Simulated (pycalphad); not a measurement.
Computed with pycalphad from the COST 507 light-alloy database (1999), at 1 atm. These are 1990s assessments: newer ones move some temperatures and phases. Amounts are mole fractions of atoms. Kinetics are ignored, which matters at the lower temperatures.

Give the equilibrium state of Al-45.4Mg (at.%) at 407 °C.


```
T = 680.00 K, P = 101325 Pa, N = 1 mol of atoms
G = -28511 J/mol, H = 9447 J/mol, S = 55.82 J/(mol K)  (SER reference)
chemical potentials (J/mol): Al -25816, Mg -31752
phase             fraction      x(Al)      x(Mg)
ALMG_EPS            0.6743     0.5660     0.4340
ALMG_GAMMA          0.3257     0.5045     0.4955
```

Give the equilibrium state of Al-45.4Mg (at.%) at 87 °C.


```
T = 360.00 K, P = 101325 Pa, N = 1 mol of atoms
G = -13311 J/mol, H = 287 J/mol, S = 37.77 J/(mol K)  (SER reference)
chemical potentials (J/mol): Al -11745, Mg -15195
phase             fraction      x(Al)      x(Mg)
ALMG_BETA           0.6351     0.6114     0.3886
ALMG_GAMMA          0.3649     0.4322     0.5678
```

Database names, with the compositions (at.%) that they take in these runs: ALMG_GAMMA: Mg 48-57 Al 43-52; ALMG_BETA: Al 61 Mg 39; ALMG_EPS: Al 57 Mg 43.
